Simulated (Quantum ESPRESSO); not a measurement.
**Input and output of a self-consistent single point for Cs (Im-3m, 1 atom in the cell) (Quantum ESPRESSO)**

Method of the run: PBEsol, PseudoDojo standard norm-conserving (PBESOL) pseudopotentials (plane waves; Quantum ESPRESSO 7.5).

Input:

```fortran
&control
  calculation = 'scf',
  prefix = 'pwscf',
  outdir = './tmp/',
  pseudo_dir = './',
  tprnfor = .true.,
  tstress = .true.,
/
&system
  ibrav = 0,
  nat = 1,
  ntyp = 1,
  ecutwfc = 50,
  occupations = 'smearing',
  smearing = 'gauss',
  degauss = 0.0073499,
/
&electrons
  conv_thr = 1.0d-9,
/
ATOMIC_SPECIES
Cs   132.9055  Cs.upf
ATOMIC_POSITIONS crystal
Cs    0.00000000    0.00000000    0.00000000
K_POINTS automatic
8 8 8  0 0 0
CELL_PARAMETERS angstrom
  -3.03475000     3.03475000     3.03475000
   3.03475000    -3.03475000     3.03475000
   3.03475000     3.03475000    -3.03475000
```

Output (repeated stretches shortened):

```
     Message from routine setup:
     using ibrav=0 with symmetry is DISCOURAGED, use correct ibrav instead
     G-vector sticks info
     --------------------
     sticks:   dense  smooth     PW     G-vecs:    dense   smooth      PW
     Sum        1489    1489    475                36273    36273    6603

     bravais-lattice index     =            0
     lattice parameter (alat)  =       9.9330  a.u.
     unit-cell volume          =     754.4411 (a.u.)^3
     number of atoms/cell      =            1
     number of atomic types    =            1
     number of electrons       =         9.00
     number of Kohn-Sham states=            9
     kinetic-energy cutoff     =      50.0000  Ry
     charge density cutoff     =     200.0000  Ry
     scf convergence threshold =      1.0E-09
     mixing beta               =       0.7000
     number of iterations used =            8  plain     mixing
     Exchange-correlation= PBESOL
                           (   1   4  10   8   0   0   0)

     crystal axes: (cart. coord. in units of alat)
               a(1) = (  -0.577350   0.577350   0.577350 )
               a(2) = (   0.577350  -0.577350   0.577350 )
               a(3) = (   0.577350   0.577350  -0.577350 )

     reciprocal axes: (cart. coord. in units 2 pi/alat)
               b(1) = (  0.000000  0.866025  0.866025 )
               b(2) = (  0.866025  0.000000  0.866025 )
               b(3) = (  0.866025  0.866025  0.000000 )

     ./Cs.upf
     Pseudo is Norm-conserving + core correction, Zval =  9.0
     Using radial grid of 2384 points,  8 beta functions with:

     atomic species   valence    mass     pseudopotential
     Cs                9.00   132.90550     Cs( 1.00)

     48 Sym. Ops., with inversion, found

   Cartesian axes

     site n.     atom                  positions (alat units)
         1        Cs     tau(   1) = (   0.0000000   0.0000000   0.0000000  )

     number of k points=    29  Gaussian smearing, width (Ry)=  0.0073
                       cart. coord. in units 2pi/alat
        k(    1) = (   0.0000000   0.0000000   0.0000000), wk =   0.0039062
        k(    2) = (   0.1082532   0.1082532   0.0000000), wk =   0.0468750
        k(    3) = (   0.2165064   0.2165064   0.0000000), wk =   0.0468750
   [... 26 lines left out ...]

     Dense  grid:    36273 G-vectors     FFT dimensions: (  45,  45,  45)

     Initial potential from superposition of free atoms

     starting charge       8.9635, renormalised to       9.0000

     Self-consistent Calculation

     iteration #  1     ecut=    50.00 Ry     beta= 0.70
     Davidson diagonalization with overlap
     ethr =  1.00E-02,  avg # of iterations =  7.9

     Threshold (ethr) on eigenvalues was too large:
     Diagonalizing with lowered threshold

     Davidson diagonalization with overlap
     c_bands:  1 eigenvalues not converged
     ethr =  1.66E-05,  avg # of iterations = 10.9

     total energy              =     -46.74140385 Ry
     estimated scf accuracy    <       0.00149847 Ry

     iteration #  2     ecut=    50.00 Ry     beta= 0.70
     Davidson diagonalization with overlap
     ethr =  1.66E-05,  avg # of iterations =  2.0

     total energy              =     -46.74173007 Ry
     estimated scf accuracy    <       0.00006981 Ry

     iteration #  3     ecut=    50.00 Ry     beta= 0.70
     Davidson diagonalization with overlap
     ethr =  7.76E-07,  avg # of iterations =  4.9

     total energy              =     -46.74174044 Ry
     estimated scf accuracy    <       0.00000560 Ry

     iteration #  4     ecut=    50.00 Ry     beta= 0.70
     Davidson diagonalization with overlap
     ethr =  6.22E-08,  avg # of iterations =  2.1

     total energy              =     -46.74174118 Ry
     estimated scf accuracy    <       0.00000006 Ry

     iteration #  5     ecut=    50.00 Ry     beta= 0.70
     Davidson diagonalization with overlap
     ethr =  6.93E-10,  avg # of iterations =  4.2

     total energy              =     -46.74174124 Ry
     estimated scf accuracy    <          6.8E-09 Ry

     iteration #  6     ecut=    50.00 Ry     beta= 0.70
     Davidson diagonalization with overlap
     ethr =  7.50E-11,  avg # of iterations =  3.1

     End of self-consistent calculation

          k = 0.0000 0.0000 0.0000 (  4537 PWs)   bands (ev):

   -21.5569  -8.2642  -8.2642  -8.2642   0.5729   4.8039   4.8040   4.8040
     5.6984

          k = 0.1083 0.1083 0.0000 (  4507 PWs)   bands (ev):

   -21.5557  -8.2873  -8.2717  -8.2643   0.7494   4.6125   4.6203   4.9803
     5.4778

   [... 27 blocks of this kind left out ...]

     the Fermi energy is     2.2935 ev

!    total energy              =     -46.74174125 Ry
     estimated scf accuracy    <          9.1E-11 Ry
     smearing contrib. (-TS)   =      -0.00074718 Ry
     internal energy E=F+TS    =     -46.74099406 Ry

     The total energy is F=E-TS. E is the sum of the following terms:
     one-electron contribution =     -17.34394182 Ry
     hartree contribution      =       9.88193409 Ry
     xc contribution           =     -13.57839281 Ry
     ewald contribution        =     -25.70059352 Ry

     convergence has been achieved in   6 iterations

     Forces acting on atoms (cartesian axes, Ry/au):

     atom    1 type  1   force =     0.00000000    0.00000000    0.00000000

     Total force =     0.000000     Total SCF correction =     0.000000

          total   stress  (Ry/bohr**3)                   (kbar)     P=       -0.58
  -0.00000397  -0.00000000  -0.00000000           -0.58       -0.00       -0.00
  -0.00000000  -0.00000397  -0.00000000           -0.00       -0.58       -0.00
  -0.00000000  -0.00000000  -0.00000397           -0.00       -0.00       -0.58

   JOB DONE.
```

The run converged in 6 iterations.

The starting cell has typed, rounded lattice constants, without a prior relaxation at this level. Its lattice was rescaled by up to half a per cent.
